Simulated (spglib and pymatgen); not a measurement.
```cif
data_Cs8Se4
_chemical_formula_sum 'Cs8 Se4'
_space_group_name_H-M_alt 'Pnma'
_space_group_IT_number 62
_space_group_name_Hall '-P 2ac 2n'
_cell_length_a 8.96443
_cell_length_b 5.54346
_cell_length_c 10.89024
_cell_angle_alpha 90.000
_cell_angle_beta 90.000
_cell_angle_gamma 90.000
loop_
_atom_site_label
_atom_site_type_symbol
_atom_site_symmetry_multiplicity
_atom_site_Wyckoff_symbol
_atom_site_fract_x
_atom_site_fract_y
_atom_site_fract_z
_atom_site_occupancy
Cs1 Cs 4 c 0.02595 0.25000 0.82825 1
Cs2 Cs 4 c 0.14512 0.25000 0.42645 1
Se1 Se 4 c 0.24522 0.25000 0.11227 1
```

Q: Compute the powder pattern for Cu Kα radiation (λ = 1.54184 Å).

A: Simulated powder pattern, Cu Kα, λ = 1.54184 Å (kinematic, ideal powder, no thermal factors, no anomalous dispersion; the 30 strongest lines at most, above 1 %, up to 2θ = 90°):

```csv
2θ (°),I/Imax (%),hkl
24.98,100,(112)
25.56,50,(210)
25.74,17,(202)
26.49,32,(103)
26.86,90,(211)
29.41,51,(013)
31.03,25,(301)
31.09,13,(113)
31.72,17,(203)
32.30,53,(020)
32.90,11,(004)
34.23,23,(302)
35.10,8.8,(311)
35.71,11,(213)
41.75,9.0,(222)
42.24,18,(123)
44.70,10,(015)
45.40,17,(321)
45.90,12,(223)+(115)
46.77,8.3,(024)
47.77,17,(322)
48.10,28,(314)
53.34,12,(132)
54.36,12,(231)
54.44,19,(511)
54.72,8.6,(315)
55.83,8.1,(033)
64.83,8.4,(226)
69.00,9.5,(334)
71.63,9.9,(524)
```

The structure is the DFT-relaxed one (GGA, GGA+U or r2SCAN) of Materials Project entry mp-1011696. Analysis: spglib and pymatgen, 0.01 Å.
